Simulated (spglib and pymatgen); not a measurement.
Space group I4/mmm (No. 139); a = 3.5457 Å, b = 3.5457 Å, c = 8.7126 Å, α = 90.00°, β = 90.00°, γ = 90.00°

```
atom  site  symmetry       x       y       z
----  ----  --------  ------  ------  ------
Hf      2a     4/mmm  0.0000  0.0000  0.0000
Au      4e       4mm  0.0000  0.0000  0.3327
```

Problem. Expand the sites to the full conventional cell.

Solution. 6 atoms, in fractional coordinates:

```csv
atom,x,y,z
Hf,0.0000,0.0000,0.0000
Hf,0.5000,0.5000,0.5000
Au,0.0000,0.0000,0.3327
Au,0.0000,0.0000,0.6673
Au,0.5000,0.5000,0.1673
Au,0.5000,0.5000,0.8327
```

The structure is the DFT-relaxed one (GGA, GGA+U or r2SCAN) of Materials Project entry mp-1018153. Worked out with spglib and pymatgen to 0.01 Å.
